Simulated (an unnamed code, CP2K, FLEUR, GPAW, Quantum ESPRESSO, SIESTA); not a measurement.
**Code comparison for CdIn (P1, 2 atoms in the cell)**

Self-consistent single point.

```
CdIn
1.0
    3.14011     0.00000     0.00000
   -1.57005     2.71942     0.00000
    0.00000     0.00000     5.77185
Cd In
1 1
Cartesian
  0.02188   0.04929   2.83479
  1.54817   0.85718   0.05113
```

All programs got the same cell, k-point mesh and kind of occupations (in the unnamed code's words: kpoints.mp_grid.grid = 8 8 4; scf.occupations.method = fermi_dirac; scf.occupations.width = 0.05 eV); potentials, basis and cutoffs are each program's usual ones.

```
code                                                                                                                                      model  pressure (GPa)  largest force (eV/Å)  k-points           cutoff
----------------  -----------------------------------------------------------------------------------------------------------------------------  --------------  --------------------  --------  ---------------
unnamed                                                                                                         PBEsol, PAW files made with PBE           -1.31                 0.154       132          default
SIESTA            GGA PBEsol, numerical atomic orbitals DZP, PseudoDojo PBEsol standard norm-conserving potentials (rewritten from UPF to PSML)           -2.85                 0.137       150      grid 350 Ry
GPAW                                                                                      PBEsol, GPAW PAW datasets PBEsol (made by gpaw-setup)           -1.86                 0.148       132           550 eV
CP2K                                                                 PBEsol, GPW, DZVP-MOLOPT-SR-GTH basis, GTH-PBE potentials (GTH_POTENTIALS)           -0.66                 0.166       132      grid 500 Ry
FLEUR                                                                           PBEsol, all-electron FLAPW (FLEUR), scalar-relativistic valence               –                 0.155       132  Kmax 3.8 1/bohr
Quantum ESPRESSO                                                                           PBEsol, GBRV 1.5 ultrasoft (PBESOL) pseudopotentials           -2.00                 0.155       132            40 Ry
```

A dash marks a value that a program does not give, or that is left out as unsure.

The spread over the programs that give each value: pressure within 2.19 GPa; largest force within 0.029 eV/Å.

The starting cell comes from a database of computed structures (which also holds hypothetical and non-ambient phases and stackings), without a prior relaxation at this level. Its atoms were displaced at random from the sites of space group no. 187.

### Question
Why do the programs differ, and what cannot be compared?

### Answer
Differences of this kind can come from the potentials, where these differ, and from what each basis and cutoff leave unconverged. The valence holds different numbers of electrons (unnamed code 33, SIESTA 33, GPAW 25, CP2K 25, FLEUR 31, Quantum ESPRESSO 25). The zero of total energies and Fermi levels follows the potentials and each program's conventions, so they are not compared here. SIESTA and CP2K use small atom-centred bases, whose incompleteness enters pressures, forces and empty levels differently from a plane-wave cutoff. FLEUR treats all electrons, but the usual bases taken here (sphere radii, linearisation, local orbitals, empty states) were not tested for convergence, so the values are no reference for the others. The unnamed code's pressure is given at a fixed set of plane waves, as the other plane-wave codes print theirs. The programs reduce the same mesh by symmetry to different extents, which changes the work and not the result. In the pressure, CP2K (by 1.20) lies more than 1 GPa from the median of the plane-wave programs.

Left out of this page: ABINIT (failed or unconverged); Elk (not drawn, or without a comparable value).

Keys are those of the unnamed code.
